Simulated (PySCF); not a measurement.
Gas-phase reaction: P + 4 H + SiH ⇌ H₃SiPH₂

Energies from PySCF, thermal terms from the rigid-rotor harmonic-oscillator model, ideal gas at 1 bar. † marks an energy on the PBE0/def2-TZVP geometry and frequencies; other levels use their own. CCSD(T) freezes the core. 6-31G* has spherical d functions here. Open shells (unrestricted): P (multiplicity 4), H (multiplicity 2), SiH (multiplicity 2); the rest are closed-shell singlets. Spin-orbit splitting is ignored; it lowers the true energy and changes the entropy of SiH. CCSD(T) isn't extrapolated to the basis-set limit. Warning, large T1 diagnostic: SiH (CCSD(T)/def2-TZVPP†).

CCSD(T)/def2-TZVPP† gives ΔH°(298 K) = -1487 kJ.

### Question
What do PBE/def2-SVP, HF/6-31G*, M06-2X/def2-TZVP† give?

### Answer
PBE/def2-SVP: -1499 kJ; HF/6-31G*: -1078 kJ; M06-2X/def2-TZVP†: -1520 kJ. For scale, ΔH°(298 K) is -1487 kJ at this level, -1540 kJ at ωB97M-V/def2-TZVP†, and runs from -1835 to -1078 kJ over the 20 levels computed.
